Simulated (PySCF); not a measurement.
Gas-phase reaction: 3 GaNH₂ + 3 C₃H₈ = 3 Ga(CH₃)₂NH₂ + C₃H₆ (propylene)

Method: PySCF energies plus ideal-gas RRHO corrections (1 bar). † marks an energy on the PBE0/def2-TZVP geometry and frequencies; other levels use their own. CCSD(T) freezes the core. 6-31G* has spherical d functions here. All species are closed-shell singlets. B3LYP is the form with VWN-RPA correlation. Ga: all electrons, no relativistic terms. Methyl groups turn as free rotors in Ga(CH₃)₂NH₂. GaNH₂, Ga(CH₃)₂NH₂: computed as isolated molecules; such fragments, hydroxides, amides, oligomers or adducts are transient or little studied in the gas. CCSD(T) isn't extrapolated to the basis-set limit. The harmonic model lacks anharmonicity and excited electronic states, which grow with temperature; levels with a mode under 35 cm⁻¹ are left out. Internal rotation in C₃H₈, C₃H₆ (propylene) is treated as a harmonic vibration of one conformer, which makes the entropy rough.

ΔH° and ΔS° at 298 K: B3LYP/6-31G* 14 kJ, -222 J/K; BLYP/def2-TZVP† -25 kJ, -227 J/K; CCSD(T)/def2-SVP† -73 kJ, -227 J/K; HF/6-31G* -22 kJ, -231 J/K.

Task: With the heat capacities included, give log10 K (1 bar) at 600, 1400, 1600, 2000, 2500 K from B3LYP/6-31G*, BLYP/def2-TZVP†, CCSD(T)/def2-SVP†, HF/6-31G*.

Result: 
```json
[
 {"T (K)": "600", "B3LYP/6-31G*": "-12.4", "BLYP/def2-TZVP†": "-9.2", "CCSD(T)/def2-SVP†": "-5.1", "HF/6-31G*": "-9.8"},
 {"T (K)": "1400", "B3LYP/6-31G*": "-10.7", "BLYP/def2-TZVP†": "-9.5", "CCSD(T)/def2-SVP†": "-7.7", "HF/6-31G*": "-9.8"},
 {"T (K)": "1600", "B3LYP/6-31G*": "-10.5", "BLYP/def2-TZVP†": "-9.5", "CCSD(T)/def2-SVP†": "-7.9", "HF/6-31G*": "-9.8"},
 {"T (K)": "2000", "B3LYP/6-31G*": "-10.2", "BLYP/def2-TZVP†": "-9.4", "CCSD(T)/def2-SVP†": "-8.1", "HF/6-31G*": "-9.7"},
 {"T (K)": "2500", "B3LYP/6-31G*": "-9.9", "BLYP/def2-TZVP†": "-9.3", "CCSD(T)/def2-SVP†": "-8.3", "HF/6-31G*": "-9.5"}
]
```
